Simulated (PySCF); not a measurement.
Gas-phase reaction: 3 F + CF ⇌ CF4

Energies from PySCF, thermal terms from the rigid-rotor harmonic-oscillator model, ideal gas at 1 bar. 'Table' is the NASA 1993 thermochemical table (part measured, part estimated). After a fit of one offset per element over all species, the range-separated, M06-2X, PBE0/def2-QZVP and CCSD(T)/def2-TZVPP enthalpies, where run, lie to one side of the table for CF (-15 kJ/mol): a fault of the table's entry, another state or a shared error of the levels is possible; this was not checked at source. † marks an energy on the PBE0/def2-TZVP geometry and frequencies; other levels use their own. CCSD(T) freezes the core. 6-31G* has spherical d functions here. Open shells (unrestricted): F (multiplicity 2), CF (multiplicity 2); the rest are closed-shell singlets. Spin-orbit splitting is ignored; it lowers the true energy and changes the entropy of F, CF. B3LYP is the form with VWN-RPA correlation. CCSD(T) isn't extrapolated to the basis-set limit. The table's entry may be an old estimate for CF (not checked at source).

```tsv
level	ΔH°(298 K), kJ
table	-1426.5
B3LYP/6-31G*	-1432.6
BLYP/def2-TZVP†	___
CCSD(T)/def2-TZVPP†	-1381.3
HF/def2-TZVP†	___
PBE/def2-TZVP†	-1478.0
PBE0/def2-SVP†	___
r2SCAN/def2-TZVP†	___
```

Question: Some entries are withheld; supply them.

Answer: 
- BLYP/def2-TZVP†, ΔH°(298 K), kJ: -1389.9
- HF/def2-TZVP†, ΔH°(298 K), kJ: -954.3
- PBE0/def2-SVP†, ΔH°(298 K), kJ: -1473.0
- r2SCAN/def2-TZVP†, ΔH°(298 K), kJ: -1433.1
